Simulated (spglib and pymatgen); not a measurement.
AlZnCrS₄: one structure

```cif
data_Al4Cr4S16Zn4
_chemical_formula_sum 'Al4 Zn4 Cr4 S16'
_space_group_name_H-M_alt 'Imma'
_space_group_IT_number 74
_space_group_name_Hall '-I 2b 2'
_cell_length_a 7.11792
_cell_length_b 7.12129
_cell_length_c 10.07171
_cell_angle_alpha 90.000
_cell_angle_beta 90.000
_cell_angle_gamma 90.000
loop_
_space_group_symop_operation_xyz
  'x, y, z'
  '-x, -y, -z'
  '-x, -y+1/2, z'
  'x, y+1/2, -z'
  'x, -y, -z'
  '-x, y, z'
  '-x, y+1/2, -z'
  'x, -y+1/2, z'
  'x+1/2, y+1/2, z+1/2'
  '-x+1/2, -y+1/2, -z+1/2'
  '-x+1/2, -y, z+1/2'
  'x+1/2, y, -z+1/2'
  'x+1/2, -y+1/2, -z+1/2'
  '-x+1/2, y+1/2, z+1/2'
  '-x+1/2, y, -z+1/2'
  'x+1/2, -y, z+1/2'
loop_
_atom_site_label
_atom_site_type_symbol
_atom_site_symmetry_multiplicity
_atom_site_Wyckoff_symbol
_atom_site_fract_x
_atom_site_fract_y
_atom_site_fract_z
_atom_site_occupancy
Al1 Al 4 d 0.25000 0.25000 0.75000 1
Zn1 Zn 4 e 0.00000 0.25000 0.37445 1
Cr1 Cr 4 a 0.00000 0.00000 0.00000 1
S1 S 8 i 0.22946 0.75000 0.01006 1
S2 S 8 h 0.00000 0.51969 0.23977 1
```

**Question.** List the strongest reflections for Mo Kα radiation (λ = 0.71073 Å).

**Answer.** Simulated powder pattern, Mo Kα, λ = 0.71073 Å (kinematic, ideal powder, no thermal factors, no anomalous dispersion; the 30 strongest lines at most, above 1 %, up to 2θ = 45°):

```csv
2θ (°),d (Å),I/Imax (%),hkl
7.01,5.813,4.5,(101)+(011)
8.09,5.036,2.5,(002)
11.46,3.560,54,(112)+(200)
13.44,3.036,100,(121)+(211)
14.04,2.907,9.5,(202)+(022)
16.23,2.517,37,(220)+(004)
17.70,2.310,6.7,(213)+(031)
19.91,2.056,23,(132)+(312)
21.13,1.938,58,(321)+(231)
23.03,1.780,89,(224)+(040)
23.04,1.779,18,(400)
25.79,1.592,9.5,(332)+(116)
26.76,1.536,15,(143)+(413)
28.30,1.454,3.8,(044)
28.31,1.453,3.8,(404)
29.20,1.410,3.0,(325)+(431)
30.63,1.346,15,(424)+(316)
31.46,1.311,22,(145)+(415)
32.79,1.259,5.4,(008)
32.80,1.259,11,(440)
33.58,1.230,2.6,(253)+(037)
34.85,1.187,5.1,(336)+(352)
35.59,1.163,15,(505)+(327)
36.80,1.126,7.3,(444)+(228)
39.35,1.056,13,(543)+(361)
40.45,1.028,20,(264)+(048)
40.47,1.028,9.8,(624)
42.19,0.987,5.8,(248)+(552)
42.82,0.974,12,(545)+(329)
42.83,0.973,3.0,(721)+(703)
```

Structure: Materials Project mp-1228837, relaxed with DFT. Analysis: spglib and pymatgen, 0.01 Å.
